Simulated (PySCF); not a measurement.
Gas-phase reaction: 5 O + C4H2 + 3 H2O ⇌ 4 HCOOH

Computed with PySCF and rigid-rotor harmonic-oscillator thermochemistry at 1 bar. The comparison is the NASA 1993 polynomial table, which mixes measured and estimated data. After a fit of one offset per element over all species, the range-separated, M06-2X, PBE0/def2-QZVP and CCSD(T)/def2-TZVPP enthalpies, where run, lie to one side of the table for C4H2 (+23 kJ/mol): a fault of the table's entry, another state or a shared error of the levels is possible; this was not checked at source. † marks an energy on the PBE0/def2-TZVP geometry and frequencies; other levels use their own. CCSD(T) freezes the core. 6-31G* has spherical d functions here. Open shells (unrestricted): O (multiplicity 3, electronic degeneracy 9); the rest are closed-shell singlets. Spin-orbit splitting is ignored; it lowers the true energy and changes the entropy of O. B3LYP is the form with VWN-RPA correlation. CCSD(T) isn't extrapolated to the basis-set limit; its ΔH°(298 K) is -2412.4 kJ in def2-SVP and -2413.5 kJ in def2-TZVPP. The harmonic model lacks anharmonicity and excited electronic states, which grow with temperature; levels with a mode under 35 cm⁻¹ are left out. Internal rotation in HCOOH is treated as a harmonic vibration of one conformer, which makes the entropy rough. The table's entry may be an old estimate for C4H2 (not checked at source).

ΔH° and ΔS° at 298 K: table -2485 kJ, -626 J/K; B3LYP/6-31G* -2597 kJ, -626 J/K; BLYP/def2-TZVP† -2583 kJ, -629 J/K; CCSD(T)/def2-TZVPP† -2413 kJ, -629 J/K.

**Question.** With the heat capacities included, give log10 K at 600, 800, 1200, 1600, 2000 K for each.

**Answer.** 
| T (K) | table | B3LYP/6-31G* | BLYP/def2-TZVP† | CCSD(T)/def2-TZVPP† |
|---|---|---|---|---|
| 600 | 182.8 | 192.5 | 191.2 | 176.4 |
| 800 | 128.2 | 135.5 | 134.5 | 123.4 |
| 1200 | 73.7 | 78.4 | 77.6 | 70.2 |
| 1600 | 46.5 | 49.8 | 49.2 | 43.6 |
| 2000 | 30.3 | 32.7 | 32.2 | 27.7 |
Ten kJ in ΔG° is worth 0.87 decades in K at 600 K and 0.26 at 2000 K. Holding ΔH° and ΔS° at their 298 K values would give 32.2 (table), 35.1 (B3LYP/6-31G*), 34.6 (BLYP/def2-TZVP†) at 2000 K.
